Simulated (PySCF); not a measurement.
Gas-phase reaction: 3 TeF4 + 2 O3 ⇌ 3 TeO2 + 6 F2

Energies from PySCF, thermal terms from the rigid-rotor harmonic-oscillator model, ideal gas at 1 bar. † marks an energy on the PBE0/def2-TZVP geometry and frequencies. CCSD(T) freezes the core. All species are closed-shell singlets. B3LYP is the form with VWN-RPA correlation. Te: scalar-relativistic def2 core potential, no spin-orbit coupling. CCSD(T) isn't extrapolated to the basis-set limit; its ΔH°(298 K) is 2186.1 kJ in def2-SVP and 2242.4 kJ in def2-TZVPP. The harmonic model lacks anharmonicity and excited electronic states, which grow with temperature; levels with a mode under 35 cm⁻¹ are left out. Strong static correlation: O3. Warning, large T1 diagnostic: O3, TeO2 (CCSD(T)/def2-SVP†).

ΔH° and ΔS° at 298 K: B3LYP/def2-TZVP† 2329 kJ, 568 J/K; BLYP/def2-TZVP† 2224 kJ, 568 J/K; CCSD(T)/def2-SVP† 2186 kJ, 568 J/K.

Task: With the heat capacities included, give log10 K (1 bar) at 800, 1200, 1400, 1600, 1800 K from B3LYP/def2-TZVP†, BLYP/def2-TZVP†, CCSD(T)/def2-SVP†.

Result: 
```
T (K)  B3LYP/def2-TZVP†  BLYP/def2-TZVP†  CCSD(T)/def2-SVP†
-----  ----------------  ---------------  -----------------
800              -122.9           -116.1             -113.6
1200              -72.7            -68.2              -66.5
1400              -58.5            -54.6              -53.1
1600              -47.8            -44.4              -43.1
1800              -39.6            -36.5              -35.4
```
